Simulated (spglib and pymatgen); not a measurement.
Space group P4/mmm (No. 123); a = 3.855 Å, b = 3.855 Å, c = 7.660 Å, α = 90.00°, β = 90.00°, γ = 90.00°

```tsv
atom	site	symmetry	x	y	z
Mn	1c	4/mmm	0.5000	0.5000	0.0000
Mn	1d	4/mmm	0.5000	0.5000	0.5000
Mn	4i	2mm.	0.0000	0.5000	0.2530
Rh	1b	4/mmm	0.0000	0.0000	0.5000
Pt	1a	4/mmm	0.0000	0.0000	0.0000
```

In the conventional cell, repeated periodically, the Mn atom at (0.0000, 0.5000, 0.2530) of the first cell is replaced by Sc; no atom relaxes.

Problem. Give the symmetry of the changed crystal and its independent sites.

Solution. Orthorhombic, point group mm2 (order 4, from 16), Pearson symbol oP8. Geometry alone; nothing is said of energy. Sites in one of the equivalent settings:

Space group Pmm2 (No. 25); a = b = 3.8548 Å, c = 7.6601 Å, α = β = γ = 90.00°

| atom | site | symmetry | x | y | z |
|---|---|---|---|---|---|
| Mn | 1d | mm2 | 0.5000 | 0.5000 | 0.0000 |
| Mn | 1d | mm2 | 0.5000 | 0.5000 | 0.5000 |
| Mn | 1c | mm2 | 0.5000 | 0.0000 | 0.2530 |
| Mn | 1c | mm2 | 0.5000 | 0.0000 | 0.7470 |
| Sc | 1b | mm2 | 0.0000 | 0.5000 | 0.2530 |
| Mn | 1b | mm2 | 0.0000 | 0.5000 | 0.7470 |
| Rh | 1a | mm2 | 0.0000 | 0.0000 | 0.5000 |
| Pt | 1a | mm2 | 0.0000 | 0.0000 | 0.0000 |

Coordinates from mp-1221683 of the Materials Project (computed, not measured). (spglib and pymatgen; tolerance 0.01 Å.)
